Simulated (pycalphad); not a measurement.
Source of the numbers: pycalphad with the COST 507 light-alloy database (1999); pressure 1 atm. The data set is of 1999 and partly superseded. Kinetics are ignored, which matters at the lower temperatures.

Molar enthalpy of Mg-7.563Al-1.745Cu (wt.%) in equilibrium (SER reference):

```
T (°C)  H (kJ/mol)                       phases
------  ----------  ---------------------------
777          29.74                       LIQUID
727          28.04                       LIQUID
677          26.33                       LIQUID
652          25.48                       LIQUID
627          24.64                       LIQUID
577          18.92              HCP_A3 + LIQUID
527          15.38              HCP_A3 + LIQUID
477          12.93  HCP_A3 + LIQUID + LAVES_C36
452          11.78           HCP_A3 + LAVES_C36
427          10.91  HCP_A3 + QPHASE + LAVES_C36
377           9.41              HCP_A3 + QPHASE
327           7.99              HCP_A3 + QPHASE
277           6.39        HCP_A3 + TAU + QPHASE
227           4.91    HCP_A3 + TAU + ALMG_GAMMA
177           3.41    HCP_A3 + TAU + ALMG_GAMMA
127           1.98    HCP_A3 + TAU + ALMG_GAMMA
77            0.60    HCP_A3 + ALMG_GAMMA + TAU
```

Cooling from 627 °C to 452 °C, across the freezing range, releases 12.9 kJ/mol, or 519 J/g. The slope is 34 J/(mol K) in the liquid and 35 J/(mol K) just below the solidus, where it includes any heat of precipitation. Liquidus 606 °C, solidus 469 °C. Changes were sought between steps of 25 K, so a narrower field can be missed.

Database names, with the compositions (at.%) that they take in these runs: LAVES_C36: Al 36 Mg 33 Cu 30; QPHASE: Al 44 Mg 37 Cu 19; TAU: Al 48-50 Mg 40 Cu 10; ALMG_GAMMA: Mg 59 Al 41. HCP_A3 is hcp.
